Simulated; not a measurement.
# G0W0 on several functionals: BaNaCeBiO6 (F-43m)

Aim: G0W0 for BaNaCeBiO6 (F-43m) on several starting functionals, at one mesh, band count and screening cutoff.

Main program and level: unnamed code; G0W0 on several functionals, plane waves, PAW.

In doubt: one-shot GW on d or f shells is unsure, so the values of those runs are not to be relied on.

**1. Set-up**

The structure is cubic, space group F-43m (No. 216). Conventional cell: a = 8.692 Å, b = 8.692 Å, c = 8.692 Å, α = 90.00°, β = 90.00°, γ = 90.00°. Na has 12 O at 3.07 Å nearest. Ba has 12 O at 3.07 Å nearest. Ce has 6 O at 2.21 Å nearest. Nearest to Bi lie 6 O at 2.13 Å. O has 1 Bi at 2.13 Å and 1 Ce at 2.21 Å and 2 Na at 3.07 Å and 2 Ba at 3.07 Å nearest. Farther neighbours and most contacts between anions are not listed.

The cell and positions are those that the Materials Project relaxed with its own functionals (PBE, PBE+U or r2SCAN), kept fixed. Spin-orbit coupling is left out unless a step names it.

**2. G0W0 on PBE**

G0W0 replaces the xc potential by the self-energy, built once from these orbitals. Only a window of levels is corrected, while the sums run over the empty bands that the input names. This step takes PAW set soft_1 files.

This step: G0W0 on PBE, plane waves, PAW; PAW set soft_1.

File input.yaml:

```yaml
crystal:
  lattice:
    - [0.0, 4.34605059, 4.34605059]
    - [4.34605059, 0.0, 4.34605059]
    - [4.34605059, 4.34605059, 0.0]
  atoms:
    - { symbol: Na, position: [0.25, 0.25, 0.25] }
    - { symbol: Ba, position: [0.75, 0.75, 0.75] }
    - { symbol: Ce, position: [0.5, 0.5, 0.5] }
    - { symbol: Bi, position: [0.0, 0.0, 0.0] }
    - { symbol: O, position: [0.75481785, 0.24518215, 0.24518215] }
    - { symbol: O, position: [0.24518215, 0.75481785, 0.75481785] }
    - { symbol: O, position: [0.75481785, 0.75481785, 0.24518215] }
    - { symbol: O, position: [0.24518215, 0.24518215, 0.75481785] }
    - { symbol: O, position: [0.24518215, 0.75481785, 0.24518215] }
    - { symbol: O, position: [0.75481785, 0.24518215, 0.75481785] }
kpoints:
  mp_grid: { grid: [4, 4, 4] }
hamiltonian:
  xc: pbe
  pseudopotentials: { kind: paw, paw: { folder: soft_1 } }
scf:
  occupations: { method: fixed }
gw:
  n_empty_bands: 900
  ecut_chi: 180.0
  qp_bands: [v3, c3]
  qp_kpoints: band_edges
  screening: { model: contour_deformation }
```

Run with:

```console
$ dft run input.yaml --threads 2 --pin off --max-ram 92160MiB --backend cuda --events-out ev --progress --plain --runs-dir out --devices 1 --max-vram 13GiB
```

Numbers of over 12 decimals in the logs are rounded to 6 here.

Output:

```text
GPUs: using 1 of 1 available (devices: 1).
Engine: dft, x86_64-unknown-linux-gnu
Pseudopotentials: kind: paw
Pseudopotential: Na, paw, valence charge 9, recommended cutoff 420 eV (normal), soft_1/Na.paw
Pseudopotential: Ba, paw, valence charge 10, recommended cutoff 420 eV (normal), soft_1/Ba.paw
Pseudopotential: Ce, paw, valence charge 12, recommended cutoff 420 eV (normal), soft_1/Ce.paw
Pseudopotential: Bi, paw, valence charge 15, recommended cutoff 420 eV (normal), soft_1/Bi.paw
Pseudopotential: O, paw, valence charge 6, recommended cutoff 420 eV (normal), soft_1/O.paw
Functional definition: PBE
  parameter kappa = 0.804
  parameter beta = 0.066725
  exchange = pbe_x(kappa = kappa, mu = beta*pi^2/3)
  correlation = pbe_c(beta = beta)
device memory: the entry about to start is reckoned to put 2.5 GiB on a device that reports 49.6 GiB free (of which the cap on the GPU budget leaves the run 13.0 GiB)
GPU FFT provider: cuFFT
GPU libraries: cuBLAS 13.8.2, cuFFT 12.4.0, cuSOLVER 12.3.4
Crystal: 10 atoms, lattice volume = 164.178 Å³
Basis set: ecut = 420 eV, 3143 PW (Γ)
Bands: 51, of which v1, the nominal top of the filled ones, is band 41 counted from 1 (40 counted from 0)
Symmetry: 24 space group operations
Space group: F-43m (ITA 216), of the structure as read, at distance tolerance 5.5e-5 Å
k-points: 8 of 64 (time reversal used)
Non-local potential: Na, projectors of the file, l = 0: 3, l = 1: 2, l = 2: 1
Non-local potential: Ba, projectors of the file, l = 0: 3, l = 1: 2, l = 2: 2, l = 3: 2
Non-local potential: Ce, projectors of the file, l = 0: 3, l = 1: 2, l = 2: 2, l = 3: 3
Non-local potential: Bi, projectors of the file, l = 0: 2, l = 1: 2, l = 2: 2, l = 3: 1
Non-local potential: O, projectors of the file, l = 0: 2, l = 1: 2, l = 2: 1
PAW form: soft (Blöchl's): semilocal exchange-correlation on the pseudo side does not see the compensation charge
PAW one-centre angular grid: Na, 110 points (default); XC on 64 Gauss nodes
PAW one-centre angular grid: Ba, 194 points (default); XC on 64 Gauss nodes
PAW one-centre angular grid: Ce, 590 points (default); XC on 64 Gauss nodes
PAW one-centre angular grid: Bi, 590 points (default); XC on 64 Gauss nodes
PAW one-centre angular grid: O, 110 points (default); XC on 64 Gauss nodes
Initial density: superposition of atomic densities (chi_scale 0.1, normalization cell, long waves kept (reshape's long-wave potential 0.01 eV rms))
Initial wavefunctions: pseudopotential atomic-orbital guess
GPU buffer pool allocated for 91125 grid points (all kernels)
GPU transforms: local potential and band sums: pruned to the plane-wave sphere, on 45×45×45
Functional: x = pbe(κ = 0.804, μ = 0.219515), c = pbe(β = 0.066725)
SCF iter   1: F=—  HF=-29827.996815 eV  |F-HF|=—  |Δ(HF+E_count)|=         —  Δρ=1.64e-1  dr2=8.76e1  ethr=3.10e-3  ⟨swp⟩=4.0  Hψ=1308  notcnv=0  defer=33
preconditioner: auto → Resta (q_TF=auto, 2.430 Å⁻¹)  ε∞=6.0  [insulator: Δε(μ)=0.000 eV  Ē_g=10.815 eV  n_scr=50 (ndim 8)  ℏωp=24.2 eV  f_vac=0.000  ε∞_Penn≈6.0]
SCF iter   2: F=—  HF=-29835.207853 eV  |F-HF|=—  |Δ(HF+E_count)|=    7.21e0  Δρ=1.36e-1  dr2=3.34e1  ethr=3.10e-3  ⟨swp⟩=4.1  Hψ=1135  notcnv=0  defer=54
SCF iter   3: F=—  HF=-29826.244160 eV  |F-HF|=—  |Δ(HF+E_count)|=    8.96e0  Δρ=7.80e-2  dr2=1.13e1  ethr=3.10e-3  ⟨swp⟩=3.6  Hψ=858  notcnv=0  defer=55
SCF iter   4: F=—  HF=-29822.805009 eV  |F-HF|=—  |Δ(HF+E_count)|=    3.44e0  Δρ=3.74e-2  dr2=4.67e0  ethr=3.10e-3  ⟨swp⟩=3.5  Hψ=1016  notcnv=0  defer=39
SCF iter   5: F=—  HF=-29822.885112 eV  |F-HF|=—  |Δ(HF+E_count)|=   8.01e-2  Δρ=5.76e-2  dr2=8.56e0  ethr=3.10e-3  ⟨swp⟩=2.0  Hψ=512  notcnv=0  defer=27
SCF iter   6: F=—  HF=-29822.702424 eV  |F-HF|=—  |Δ(HF+E_count)|=   1.83e-1  Δρ=2.87e-2  dr2=1.91e0  ethr=3.10e-3  ⟨swp⟩=3.6  Hψ=925  notcnv=0  defer=22
SCF iter   7: F=—  HF=-29822.398257 eV  |F-HF|=—  |Δ(HF+E_count)|=   3.04e-1  Δρ=1.48e-2  dr2=5.16e-1  ethr=2.33e-3  ⟨swp⟩=2.1  Hψ=466  notcnv=0  defer=24
SCF iter   8: F=—  HF=-29822.318191 eV  |F-HF|=—  |Δ(HF+E_count)|=   8.01e-2  Δρ=1.37e-3  dr2=4.58e-3  ethr=6.30e-4  ⟨swp⟩=2.5  Hψ=460  notcnv=0  defer=40
SCF iter   9: F=—  HF=-29822.318301 eV  |F-HF|=—  |Δ(HF+E_count)|=   1.10e-4  Δρ=1.66e-4  dr2=6.26e-5  ethr=5.59e-6  ⟨swp⟩=2.2  Hψ=731  notcnv=0  defer=64
SCF iter  10: F=—  HF=-29822.318286 eV  |F-HF|=—  |Δ(HF+E_count)|=   1.47e-5  Δρ=1.46e-4  dr2=4.44e-5  ethr=7.63e-8  ⟨swp⟩=2.0  Hψ=751  notcnv=0  defer=40
SCF iter  11: F=—  HF=-29822.318280 eV  |F-HF|=—  |Δ(HF+E_count)|=   6.19e-6  Δρ=7.75e-5  dr2=1.21e-5  ethr=5.41e-8  ⟨swp⟩=2.0  Hψ=441  notcnv=0  defer=30
SCF iter  12: F=—  HF=-29822.318278 eV  |F-HF|=—  |Δ(HF+E_count)|=   1.93e-6  Δρ=2.03e-5  dr2=7.32e-7  ethr=1.48e-8  ⟨swp⟩=1.0  Hψ=393  notcnv=0  defer=31
SCF iter  13: F=—  HF=-29822.318278 eV  |F-HF|=—  |Δ(HF+E_count)|=   8.45e-8  Δρ=8.36e-6  dr2=1.69e-7  ethr=8.93e-10  ⟨swp⟩=2.0  Hψ=688  notcnv=0  defer=37
SCF iter  14: F=-29822.318278 eV  HF=-29822.318278 eV  |F-HF|=8.11e-9  |Δ(HF+E_count)|=   1.75e-8  Δρ=2.34e-6  dr2=9.50e-9  ethr=1.22e-10  ⟨swp⟩=11.1  Hψ=1499  notcnv=0
SCF 1 converged in 14 iterations: F = -29822.318278 eV  dr2 = 9.50e-9
[...]
E_kinetic    = 1772.940357
  E_local      = -5705.163202  (includes V_loc(G=0)·N_el)
  E_nonlocal   = 1195.420213
  E_hartree    = 2071.055631
  E_xc         = -962.301755
  E_vxc        = -1026.466772  (∫ρ·V_xc dr)
  E_paw        = -22704.532985  (= ΣΔE_a)
  E_vpaw       = -779.220055  (= ΣTr[D̂ρ^β])
  E_aug_tail   = 0.004856  (compensation charges beyond the density's cutoff)
  E_ewald      = -5489.741393
  E_smearing   = -0.000000  (= −TS)
  E_closure    = -0.000000  (closes the sum)
  Σ components = -29822.318278   (vs F -29822.318278, Δ=0.00e0)
--- Band table (eV; the first three rows and the last of 8) ---
  k-point 0: bands = [... 37 lower, 6.1217, 7.1093, 7.1093, 7.1093, 9.2224, 9.3557, 9.5192, 9.5192, ... 6 higher]
  k-point 1: bands = [... 37 lower, 6.2310, 6.9488, 6.9488, 6.9567, 9.0822, 9.2280, 9.5004, 9.5004, ... 6 higher]
  k-point 2: bands = [... 37 lower, 6.4616, 6.7202, 6.8473, 6.8473, 8.9805, 9.2316, 9.4854, 9.4854, ... 6 higher]
  k-point 7: bands = [... 37 lower, 6.2033, 6.2198, 6.7002, 6.8738, 8.8868, 9.2354, 9.4652, 9.4942, ... 6 higher]
--- G₀W₀: contour deformation, 7 samples at zero and on the imaginary axis and 1 off it, 64 q-points, 900 empty bands' worth ---
  eigenvalues of the whole cell's RPA ε∞ on this k-mesh (on a slab, of 1 + 4πα/V) = 5.3879, 5.3879, 5.3879; static W/v taken at q = 0 is 0.185601
  bands read: the sum over 941 bands ends inside a degenerate multiplet in 4 slots, whose members it reads at an even weight; the widest, k=0: bands 941 to 942 (counted from 1) at 1/2 each
  gw.qp_kpoints: band_edges: 8 of 8 stored k-points solved, in 1 pass; an edge of the gap read off the rows below is read off those points alone
  `?` marks the rows in doubt; gw_qp.tsv's column doubts and the gw_qp event give each row's grounds
    ik  band        ε_KS         Σx   Σc(E_QP)       V_xc       Z   E_QP_lin       E_QP  E_QP is
     0    39      7.1093   -25.8023     4.8484   -20.4451  0.6872     6.5924     6.6006  root
     0    40      7.1093   -25.8023     4.8484   -20.4451  0.6872     6.5924     6.6006  root
     0    41      7.1093   -25.8023     4.8484   -20.4451  0.6872     6.5924     6.6006  root
     0    42      9.2224   -22.5120   -13.1205   -37.4304  0.5548    11.3120    11.0204  root ?
     0    43      9.3557   -16.6838    -3.1739   -20.5040  0.7406    10.0099    10.0020  root
     0    44      9.5192   -23.6656   -12.2409   -37.6585  0.5560    11.5456    11.2712  root ?
     1    39      6.9488   -25.5311     4.7267   -20.2985  0.6867     6.4346     6.4429  root
     1    40      6.9488   -25.5311     4.7267   -20.2985  0.6867     6.4346     6.4429  root
     1    41      6.9567   -25.6618     4.7850   -20.3831  0.6837     6.4551     6.4631  root
     1    42      9.0822   -21.5533    -7.2911   -30.3353  0.6475    10.6902    10.5731  root ?
     1    43      9.2280   -22.5563   -13.1286   -37.4817  0.5543    11.3171    11.0248  root ?
     1    44      9.5004   -23.6274   -12.2913   -37.6815  0.5567    11.5392    11.2633  root ?
     2    39      6.7202   -25.4760     4.7983   -20.1920  0.6765     6.2260     6.2346  root
     2    40      6.8473   -25.7982     3.7611   -21.6905  0.6952     6.4975     6.5007  root
     2    41      6.8473   -25.7982     3.7611   -21.6905  0.6952     6.4975     6.5007  root
     2    42      8.9805   -22.9255    -8.3340   -32.9259  0.6293    10.8165    10.6469  root ?
     2    43      9.2316   -22.6024   -13.1699   -37.5701  0.5536    11.3235    11.0295  root ?
     2    44      9.4854   -23.6142   -12.3287   -37.7144  0.5572    11.5342    11.2568  root ?
     3    39      6.7887   -25.3396     4.7273   -20.1065  0.6833     6.2741     6.2829  root
     3    40      6.7887   -25.3396     4.7273   -20.1065  0.6833     6.2741     6.2829  root
     3    41      7.0989   -25.7731     4.8490   -20.4132  0.6871     6.5799     6.5882  root
     3    42      9.0650   -20.7794    -6.3667   -28.5032  0.6650    10.5000    10.4221  root
     3    43      9.2292   -22.5614   -13.1263   -37.4838  0.5543    11.3176    11.0253  root ?
     3    44      9.4985   -23.6092   -12.2346   -37.6046  0.5575    11.5335    11.2592  root ?
     4    39      6.5665   -25.2995     4.3791   -20.4760  0.6826     6.1154     6.1222  root
     4    40      6.6109   -25.3216     3.9570   -20.9620  0.6924     6.2034     6.2083  root
     4    41      6.9657   -25.6025     4.7235   -20.3784  0.6865     6.4570     6.4651  root
     4    42      8.9432   -21.5551    -6.6677   -29.6697  0.6587    10.4800    10.3901  root
     4    43      9.2335   -22.6200   -13.1751   -37.5927  0.5534    11.3255    11.0313  root ?
     4    44      9.4763   -23.5639   -12.2914   -37.6275  0.5582    11.5248    11.2485  root ?
     5    39      6.7736   -25.5870     4.3052   -20.8664  0.6849     6.3528     6.3582  root
     5    40      6.7949   -25.1979     4.6941   -19.9817  0.6866     6.2636     6.2729  root
     5    41      6.8381   -25.7418     4.0233   -21.3392  0.6904     6.4546     6.4588  root
     5    42      8.9835   -22.1560    -7.4643   -31.1729  0.6440    10.6615    10.5360  root ?
     5    43      9.2328   -22.6138   -13.1689   -37.5803  0.5535    11.3244    11.0304  root ?
     5    44      9.4777   -23.5950   -12.3409   -37.7110  0.5575    11.5307    11.2528  root ?
     6    39      6.2756   -24.8889     4.3493   -20.0773  0.6819     5.8055     5.8135  root
     6    40      6.2756   -24.8889     4.3493   -20.0773  0.6819     5.8055     5.8135  root
     6    41      7.0889   -25.7443     4.8500   -20.3810  0.6869     6.5673     6.5757  root
     6    42      8.7936   -17.7693    -2.8988   -21.2948  0.7455     9.4256     9.4203  root
     6    43      9.2333   -22.6104   -13.1733   -37.5812  0.5534    11.3249    11.0308  root ?
     6    44      9.4542   -23.5736   -12.2474   -37.6052  0.5602    11.5158    11.2384  root ?
     7    39      6.2198   -24.6303     4.4239   -19.7252  0.6789     5.7294     5.7386  root
     7    40      6.7002   -25.1102     4.6908   -19.8966  0.6858     6.1681     6.1775  root
     7    41      6.8738   -25.4619     4.7326   -20.2232  0.6846     6.3591     6.3678  root
     7    42      8.8868   -20.7898    -5.6319   -27.7020  0.6784    10.2224    10.1671  root
     7    43      9.2354   -22.6394   -13.1844   -37.6218  0.5531    11.3280    11.0334  root ?
     7    44      9.4652   -23.5176   -12.2817   -37.5743  0.5590    11.5168    11.2403  root ?
[key lines of the parts left out:]
SCF converged after 14 iterations
Free energy (F): -29822.318278 eV
Fermi energy:    7.109347 eV
```

Wall time 44 s (1 × NVIDIA H100 80GB HBM3 (shared by 6 runs) with 2 threads of AMD EPYC 7R13 (Zen 3), shared host); peak memory 2.8 GiB.

In the SCF lines HF is the Harris–Foulkes energy and dr2 the Hartree energy of the density residual, in eV; the loop may stop once dr2 is under the threshold and the program's other checks hold. Hψ counts applications of the Hamiltonian.

Numbers from this step:

* bands summed: 941
* RPA ε∞ on this mesh (eigenvalues): 5.388, 5.388, 5.388
* plane waves in the screening matrix: 893
* q-points in the mesh: 64
* G0W0 gap on the mesh: 2.820 eV
* k of the valence top: 0, 0, 0
* k of the conduction bottom: 0, -0.5, -0.5
* starting gap on the mesh: 1.684 eV
* Z at the valence top: 0.6872
* Z at the conduction bottom: 0.7455
* least direct G0W0 gap on the computed points: 2.845 eV

The gap on the mesh goes from 1.68 eV to 2.82 eV, a correction of +1.14 eV. Between the two edge states, bare exchange in place of the xc potential would open the gap by 8.88 eV, and correlation takes back 7.75 eV.

(Part 1 of 2 ends here.)

[Paths, hosts, dates, memory and timing lines, banners, echoed tables and standing remarks are left out of the program output.]

[Logs are printed without paths, hosts, clocks, repeated set-up lines and the standing remarks that a program may print on its own settings, such as how far it seeks lower states.]

[Runs of the session that timed out or met a known fault of the program may be left out.]

[Cells called generated may have been cut or substituted from an entry of the Crystallography Open Database or the Materials Project.]

[Hosts, paths, dates, database ids (printed as entryN), source tags and the programs' standing remarks are cut or masked in the printed files.]
